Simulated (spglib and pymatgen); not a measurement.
Simulated powder pattern, Cu Kα1, λ = 1.54056 Å (kinematic, ideal powder, no thermal factors, no anomalous dispersion; the 14 strongest lines at most, above 1 %, up to 2θ = 90°):

| 2θ (°) | I/Imax (%) |
|---|---|
| 37.73 | 12 |
| 38.10 | 25 |
| 41.75 | 39 |
| 43.33 | 50 |
| 43.66 | 100 |
| 57.52 | 6.6 |
| 57.79 | 14 |
| 68.36 | 15 |
| 69.11 | 7.9 |
| 77.31 | 8.2 |
| 77.55 | 16 |
| 83.41 | 17 |
| 84.10 | 9.0 |
| 85.18 | 13 |

Question: Which structure gives this pattern?
A. Cu3Sn, P6₃/mmc (No. 194), a = b = 5.5068 Å, c = 4.2727 Å, α = β = 90.00°, γ = 120.00°
B. SnSe, Fm-3m (No. 225), a = b = c = 6.0209 Å, α = β = γ = 90.00°
C. CuSn, P6₃/mmc (No. 194), a = b = 4.1375 Å, c = 5.0227 Å, α = β = 90.00°, γ = 120.00°
D. Cu3Sn, Pmmn, origin choice 1 (No. 59), a = 4.3237 Å, b = 5.4325 Å, c = 4.7646 Å, α = β = γ = 90.00°

Answer: D, Cu3Sn, Pmmn, origin choice 1 (No. 59), a = 4.3237 Å, b = 5.4325 Å, c = 4.7646 Å, α = β = γ = 90.00°

Other candidates: CuSn, DFT-relaxed, Materials Project mp-10598; SnSe, DFT-relaxed, Materials Project mp-2693; Cu3Sn, DFT-relaxed, Materials Project mp-13138.

The structure is the DFT-relaxed one (GGA, GGA+U or r2SCAN) of Materials Project entry mp-581786. Worked out with spglib and pymatgen to 0.01 Å.
